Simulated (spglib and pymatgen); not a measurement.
# KCrO$_{2}$ structure problem

A powder of KCrO₂ is trigonal.

Simulated powder pattern, Cu Kα, λ = 1.54184 Å (kinematic, ideal powder, no thermal factors, no anomalous dispersion; the 18 strongest lines at most, above 1 %, up to 2θ = 90°):

| 2θ (°) | I/Imax (%) |
|---|---|
| 14.93 | 26 |
| 30.11 | 30 |
| 35.32 | 39 |
| 39.56 | 100 |
| 49.67 | 6.0 |
| 53.77 | 26 |
| 60.48 | 26 |
| 62.60 | 3.4 |
| 62.67 | 2.4 |
| 62.87 | 14 |
| 67.83 | 2.0 |
| 69.03 | 14 |
| 72.02 | 4.5 |
| 74.71 | 11 |
| 84.48 | 7.6 |
| 85.19 | 5.9 |

Task: What lattice and cell parameters give these lines?

Result: Centring R, a = b = 3.0617 Å, c = 17.8064 Å, α = β = 90.00°, γ = 120.00°. Lines: 14.93° (0003), 30.11° (0006), 35.32° (0 1 -1 2), 39.56° (1 0 -1 4), 49.67° (1 0 -1 7), 53.77° (0 1 -1 8), 60.48° (1 1 -2 0), 62.60° (0 0 0 12), 62.67° (1 1 -2 3), 62.87° (1 0 -1 10), 67.83° (0 1 -1 11), 69.03° (1 1 -2 6), 72.02° (2 0 -2 2), 74.71° (0 2 -2 4), 84.48° (0 1 -1 14), 85.19° (2 0 -2 8). The structure behind the pattern has space group R-3m, hexagonal axes (No. 166); the lines alone need not fix it.

Structure: Materials Project mp-546552, relaxed with DFT. Analysis: spglib and pymatgen, 0.01 Å.
